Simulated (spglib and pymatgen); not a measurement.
# Ca(B2Pt3)2 structure problem

The cell below is in an arbitrary setting: basis, origin, orientation and order of atoms are not standard.

```yaml
crystal:
  lattice:
    - [-6.11502, 0.00000, 5.28347]
    - [-3.05751, 5.29576, 5.28347]
    - [-3.05751, 5.29576, 0.00000]
  atoms:
    - { symbol: B, position: [0.83765, 0.48787, 0.28469] }
    - { symbol: B, position: [0.17098, 0.65223, 0.45367] }
    - { symbol: B, position: [0.83765, 0.13592, 0.63664] }
    - { symbol: B, position: [0.17098, 0.30028, 0.80562] }
    - { symbol: Ca, position: [0.50432, 0.39407, 0.04516] }
    - { symbol: Pt, position: [0.53968, 0.10843, 0.81312] }
    - { symbol: Pt, position: [0.46896, 0.67971, 0.27720] }
    - { symbol: Pt, position: [0.98664, 0.66147, 0.81312] }
    - { symbol: Pt, position: [0.02200, 0.12667, 0.83024] }
    - { symbol: Pt, position: [0.02200, 0.12667, 0.27720] }
    - { symbol: Pt, position: [0.98664, 0.66147, 0.26008] }
```

Q: Find the space group, the conventional cell and the occupied Wyckoff positions.

A: Trigonal, point group -3m, Pearson symbol hP11; the primitive cell holds 11 atoms. Sites, in one of the equivalent choices of origin:

Space group P-3m1 (No. 164); a = b = 6.115 Å, c = 5.283 Å, α = β = 90.00°, γ = 120.00°

```
atom  site  symmetry       x       y       z
----  ----  --------  ------  ------  ------
Ca      1b      -3m.  0.0000  0.0000  0.5000
B       2d       3m.  0.3333  0.6667  0.4248
B       2d       3m.  0.3333  0.6667  0.0729
Pt      6i       .m.  0.5177  0.0354  0.2497
```

The structure is the DFT-relaxed one (GGA, GGA+U or r2SCAN) of Materials Project entry mp-1227448. (spglib and pymatgen; tolerance 0.01 Å.)
